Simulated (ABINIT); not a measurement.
ABINIT 10.0.3, DFT, PBE, plane waves, JTH v2.0 PBE PAW: Sr(AlTe2)2 (from the phase in space group 97, mp-37091) (Al2SrTe4), 7 atoms. Basis and mesh were picked for this test and aren't claimed converged.

| Property | Result |
|---|---|
| cell | 6.83, 6.83, 6.83 Å; 104, 104, 121.1° |
| task | scf |
| ecut | 15 Ha |
| pawecutdg | 30 Ha |
| nband | 24 |
| k mesh (ngkpt) | 4×4×4 |
| shiftk | 0×0×0 |
| nstep | 100 |
| tolvrs | 1e-09 |
| occopt | 7 |
| tsmear | 0.002 Ha |
| prtwf | 0 |
| prtden | 0 |
| paral_kgb | 1 |
| ranks over k-points and spins (np_spkpt) | 2 |
| ranks over bands (npband) | 1 |
| ranks over FFT planes (npfft) | 1 |
| bands a rank in one block (bandpp) | 24 |
| wfoptalg | 114 |
| nline | 4 (default) |
| kptopt | 1 (default) |
| k-points after symmetry | 13 |
| bands | 24 |
| symmetry operations | 8 |

Settings of this run: diemac = 12, iscf = 17, diemix = 0.2, iprcel = 0, dielng = 1.07748, npulayit = 7; 2 ranks.

| iteration | deltaE (Ha) | residm | nres2 |
|---|---|---|---|
| 1 | -6.877E+01 | 1.045E-03 | 2.837E+00 |
| 2 | 7.085E-03 | 6.401E-05 | 1.936E+00 |
| 3 | 1.340E-02 | 7.234E-05 | 1.066E-01 |
| 4 | -9.813E-05 | 2.977E-05 | 1.145E-02 |
| 5 | -6.933E-05 | 2.938E-05 | 3.227E-03 |
| 6 | -5.806E-05 | 1.367E-05 | 3.358E-04 |
| 7 | -2.026E-05 | 1.799E-05 | 1.297E-04 |
| 8 | -1.039E-05 | 8.290E-06 | 3.413E-05 |
| 9 | -5.102E-06 | 1.079E-05 | 2.069E-06 |
| 10 | -1.158E-07 | 3.018E-06 | 1.174E-06 |
| 11 | -9.576E-08 | 4.243E-06 | 2.387E-07 |
| 12 | -1.875E-08 | 2.162E-06 | 1.143E-07 |
| 13 | -1.013E-08 | 1.765E-06 | 5.926E-08 |
| 14 | -7.592E-09 | 1.162E-06 | 3.672E-08 |
| 15 | -4.080E-09 | 6.708E-07 | 2.346E-08 |
| 16 | -2.534E-09 | 1.004E-06 | 1.503E-08 |
| 17 | -1.691E-09 | 4.687E-07 | 9.365E-09 |
| 18 | -1.016E-09 | 5.224E-07 | 6.029E-09 |
| 19 | -6.457E-10 | 2.669E-07 | 3.875E-09 |
| 20 | -4.031E-10 | 2.538E-07 | 2.484E-09 |
| 21 | -2.494E-10 | 1.521E-07 | 1.597E-09 |
| 22 | -1.579E-10 | 2.484E-07 | 1.009E-09 |
| 23 | -9.784E-11 | 1.933E-07 | 6.501E-10 |

It converged after 23 SCF iterations.

Problem. Which change of one setting makes this cycle converge in far fewer steps?

Solution. Several could match; the one computed here: diemix = 0.7 (default) (10 SCF iterations) or diemix = 1 (10 SCF iterations) or diemix = 0.4 (12 SCF iterations), all else kept. The first change moves the result by: energy under 0.001 meV/atom, forces (largest component) 0.0034 meV/Å, pressure under 0.001 GPa. Counts are of single runs.
